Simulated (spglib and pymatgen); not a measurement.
Space group Cmcm (No. 63); a = 3.1876 Å, b = 8.4665 Å, c = 10.8096 Å, α = β = γ = 90.00°

```
atom  site  symmetry       x       y       z
----  ----  --------  ------  ------  ------
Ni      4b     2/m..  0.0000  0.5000  0.0000
B       8f       m..  0.0000  0.0895  0.6054
B       4c       m2m  0.0000  0.2088  0.7500
Mo      8f       m..  0.0000  0.2127  0.1091
Mo      4c       m2m  0.0000  0.4979  0.2500
```

Task: List the strongest reflections for Co Kα radiation (λ = 1.79026 Å).

Result: Simulated powder pattern, Co Kα, λ = 1.79026 Å (kinematic, ideal powder, no thermal factors, no anomalous dispersion; the 30 strongest lines at most, above 1 %, up to 2θ = 90°):

| 2θ (°) | d (Å) | I/Imax (%) | hkl |
|---|---|---|---|
| 26.25 | 3.942 | 6.9 | (021) |
| 31.16 | 3.333 | 10 | (022) |
| 34.92 | 2.983 | 23 | (110) |
| 36.27 | 2.876 | 48 | (111) |
| 38.08 | 2.744 | 9.1 | (023) |
| 40.09 | 2.612 | 5.7 | (112) |
| 45.85 | 2.298 | 59 | (113) |
| 46.28 | 2.278 | 100 | (024) |
| 50.04 | 2.117 | 31 | (040) |
| 50.13 | 2.113 | 72 | (130) |
| 51.05 | 2.077 | 8.6 | (041) |
| 51.14 | 2.074 | 14 | (131) |
| 53.09 | 2.003 | 63 | (114) |
| 58.74 | 1.825 | 11 | (043) |
| 58.83 | 1.823 | 24 | (133) |
| 59.58 | 1.802 | 6.2 | (006) |
| 61.51 | 1.751 | 2.9 | (115) |
| 65.06 | 1.665 | 1.8 | (134) |
| 68.34 | 1.594 | 23 | (200) |
| 77.00 | 1.438 | 1.8 | (222) |
| 79.55 | 1.399 | 2.6 | (061) |
| 81.01 | 1.378 | 2.2 | (223) |
| 81.46 | 1.372 | 1.9 | (046) |
| 81.49 | 1.371 | 13 | (117) |
| 81.53 | 1.371 | 5.1 | (136) |
| 82.98 | 1.351 | 9.4 | (008) |
| 85.89 | 1.314 | 6.4 | (063) |
| 86.33 | 1.308 | 34 | (154) |
| 86.54 | 1.306 | 34 | (224) |
| 89.34 | 1.273 | 12 | (240) |

Coordinates from mp-1105036 of the Materials Project (computed, not measured). Analysis: spglib and pymatgen, 0.01 Å.
